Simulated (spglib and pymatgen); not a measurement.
Simulated powder pattern, Cu Kα1, λ = 1.54056 Å (kinematic, ideal powder, no thermal factors, no anomalous dispersion; the 14 strongest lines at most, above 1 %, up to 2θ = 90°):

```tsv
2θ (°)	I/Imax (%)
21.65	11
26.89	41
31.83	17
37.97	100
38.82	70
47.14	9.4
50.36	27
55.43	23
62.06	8.4
68.60	16
69.16	23
77.61	7.4
79.23	21
81.18	9.7
```

Question: Pick the candidate that matches the pattern.
A) Ti3Sn, Cmcm (No. 63), a = 5.7328 Å, b = 10.4971 Å, c = 4.7414 Å, α = β = γ = 90.00°
B) Ti5Sn3, P6₃/mcm (No. 193), a = b = 8.0440 Å, c = 5.4258 Å, α = β = 90.00°, γ = 120.00°
C) TiAl3, I4/mmm (No. 139), a = b = 3.8222 Å, c = 8.5613 Å, α = β = γ = 90.00°
D) Ti2Sn, P6₃/mmc (No. 194), a = b = 4.7353 Å, c = 5.6189 Å, α = β = 90.00°, γ = 120.00°

Answer: D, Ti2Sn, P6₃/mmc (No. 194), a = b = 4.7353 Å, c = 5.6189 Å, α = β = 90.00°, γ = 120.00°

Other candidates: Ti3Sn, DFT-relaxed, Materials Project mp-1079460; TiAl3, DFT-relaxed, Materials Project mp-542915; Ti5Sn3, DFT-relaxed, Materials Project mp-20847.

The structure is the DFT-relaxed one (GGA, GGA+U or r2SCAN) of Materials Project entry mp-30875. (spglib and pymatgen; tolerance 0.01 Å.)
